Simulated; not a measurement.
Consider I vacancy in SrI2 (Pnma), charge state +1. These are PBE, PAW (plane waves to 420 eV) values and carry that method's errors.

Cell of 48 host sites held at the relaxed PBE lattice; the Γ point alone; Fermi-Dirac width 0.01 eV, spin-restricted; finite-size errors left in. No zero-point or tunnelling terms. Spin-orbit coupling is left out. The charge state is imposed; whether it is stable for some Fermi level was not computed. Forms of the defect that were not tried may lie lower.

One image of a converged migration path:

```yaml
crystal:
  lattice:
    - [12.57345, 0.00000, 0.00000]
    - [0.00000, 10.07123, 0.00000]
    - [0.00000, 0.00000, 17.01335]
  atoms:
    - { symbol: Sr, position: [0.14812, 0.12520, 0.04970] }
    - { symbol: Sr, position: [0.14807, 0.12532, 0.58654] }
    - { symbol: Sr, position: [0.16703, 0.62516, 0.06069] }
    - { symbol: Sr, position: [0.17039, 0.62525, 0.56607] }
    - { symbol: Sr, position: [0.83712, 0.37976, 0.43445] }
    - { symbol: Sr, position: [0.81805, 0.37403, 0.93614] }
    - { symbol: Sr, position: [0.83726, 0.87091, 0.43441] }
    - { symbol: Sr, position: [0.81805, 0.87643, 0.93613] }
    - { symbol: Sr, position: [0.33052, 0.40669, 0.31329] }
    - { symbol: Sr, position: [0.32442, 0.37572, 0.81510] }
    - { symbol: Sr, position: [0.33007, 0.84403, 0.31321] }
    - { symbol: Sr, position: [0.32438, 0.87467, 0.81510] }
    - { symbol: Sr, position: [0.66995, 0.12526, 0.19811] }
    - { symbol: Sr, position: [0.66530, 0.12527, 0.68656] }
    - { symbol: Sr, position: [0.68680, 0.62531, 0.18569] }
    - { symbol: Sr, position: [0.66191, 0.62525, 0.68686] }
    - { symbol: I, position: [0.38208, 0.12523, 0.68216] }
    - { symbol: I, position: [0.39951, 0.62544, 0.18205] }
    - { symbol: I, position: [0.38812, 0.62519, 0.68856] }
    - { symbol: I, position: [0.61882, 0.39822, 0.31820] }
    - { symbol: I, position: [0.59744, 0.37108, 0.81249] }
    - { symbol: I, position: [0.61900, 0.85248, 0.31818] }
    - { symbol: I, position: [0.59741, 0.87937, 0.81246] }
    - { symbol: I, position: [0.13071, 0.35429, 0.44312] }
    - { symbol: I, position: [0.09662, 0.38242, 0.93331] }
    - { symbol: I, position: [0.13036, 0.89632, 0.44312] }
    - { symbol: I, position: [0.09669, 0.86795, 0.93329] }
    - { symbol: I, position: [0.88463, 0.12522, 0.06217] }
    - { symbol: I, position: [0.88783, 0.12537, 0.56165] }
    - { symbol: I, position: [0.89126, 0.62523, 0.05989] }
    - { symbol: I, position: [0.89886, 0.62530, 0.55976] }
    - { symbol: I, position: [0.41079, 0.12526, 0.25875] }
    - { symbol: I, position: [0.36476, 0.12520, 0.94058] }
    - { symbol: I, position: [0.38184, 0.62555, 0.44684] }
    - { symbol: I, position: [0.37069, 0.62517, 0.93756] }
    - { symbol: I, position: [0.62226, 0.36895, 0.06978] }
    - { symbol: I, position: [0.63000, 0.37555, 0.56216] }
    - { symbol: I, position: [0.62226, 0.88158, 0.06975] }
    - { symbol: I, position: [0.63009, 0.87502, 0.56216] }
    - { symbol: I, position: [0.14033, 0.36698, 0.18186] }
    - { symbol: I, position: [0.11503, 0.38751, 0.69450] }
    - { symbol: I, position: [0.13994, 0.88340, 0.18185] }
    - { symbol: I, position: [0.11507, 0.86302, 0.69446] }
    - { symbol: I, position: [0.87928, 0.12544, 0.31406] }
    - { symbol: I, position: [0.86735, 0.12520, 0.81266] }
    - { symbol: I, position: [0.90046, 0.62524, 0.31150] }
    - { symbol: I, position: [0.86030, 0.62523, 0.81308] }
```
Cell charge +1.

Which atoms (counted from 1) feel the largest forces?


| atom | element | Fx | Fy | Fz (eV/Å) |
|---|---|---|---|---|
| 32 | I | -0.04 | 0.00 | -0.23 |
| 1 | Sr | 0.01 | 0.00 | 0.03 |
| 20 | I | -0.01 | -0.02 | 0.01 |
| 22 | I | -0.01 | 0.02 | 0.01 |
| 40 | I | -0.01 | 0.02 | 0.01 |
